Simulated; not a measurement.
Input for the program: R-BLYP/def2-TZVPP on CH6BFSi (SMILES CB(F)[SiH3]), a point of a torsion scan.

Input for the program:
```yaml
crystal:
  periodic: [false, false, false]
  atoms:
    - {symbol: C, position_ang: [1.56888477, 0.20620581, -0.13626105]}
    - {symbol: B, position_ang: [0.24582180, -0.27890893, 0.57903215]}
    - {symbol: F, position_ang: [0.40369557, -0.90458255, 1.73931725]}
    - {symbol: Si, position_ang: [-1.58766985, -0.03827540, -0.13283899]}
    - {symbol: H, position_ang: [1.85318699, -0.52898612, -0.89150900]}
    - {symbol: H, position_ang: [2.41298385, 0.29935677, 0.54475978]}
    - {symbol: H, position_ang: [1.44395526, 1.14845430, -0.66547907]}
    - {symbol: H, position_ang: [-2.28362116, 1.09015278, 0.50327548]}
    - {symbol: H, position_ang: [-2.45496218, -1.20689954, 0.06340365]}
    - {symbol: H, position_ang: [-1.60671923, 0.24482073, -1.57470745]}
basis:
  gaussian:
    orbitals: def2-TZVPP
hamiltonian:
  xc: {name: BLYP}
scf: {lower_state_search: off}
```

Output:

```
WARN dft: RAYON_NUM_THREADS=1 ignored (pool sized by the plan → 1); use --threads N
Functional definition: BLYP
these checks for a lower state are left out or cut short: stability, starts, cluster_reference, orbital_swaps, neighbouring_geometries, increment
integrals: 0.12 GiB planned
1147 factors; their error is unknown
mean field: 0.89 GiB planned
mean field evaluation 1: about -12397.4122 eV, gradient 6.8e1 eV
mean field evaluation 2: about -12385.8308 eV, gradient 9.1e1 eV
mean field evaluation 4: about -12407.3532 eV, gradient 9.3e0 eV
mean field evaluation 8: about -12407.4979 eV, gradient 1.3e-1 eV
mean field evaluation 16: about -12407.4680 eV, gradient 2.9e-4 eV
mean field -12407.46797080 eV, -455.9660378431 hartree, gradient 4.3e-6 eV, S^2 0.000000; 0 other end points of the search recorded, 0 dependent functions left out
reference -12407.46835290 eV, -455.9660518850 hartree; 20, 20 occupied and 199, 199 virtual orbitals, 1147 factors
Total energy: -12407.46835290 eV, -455.9660518850 hartree
Checks for a lower state left out: stability, starts, cluster_reference, orbital_swaps, neighbouring_geometries, increment
```

The run converged.

Cost: roughly 2.9 core-seconds.
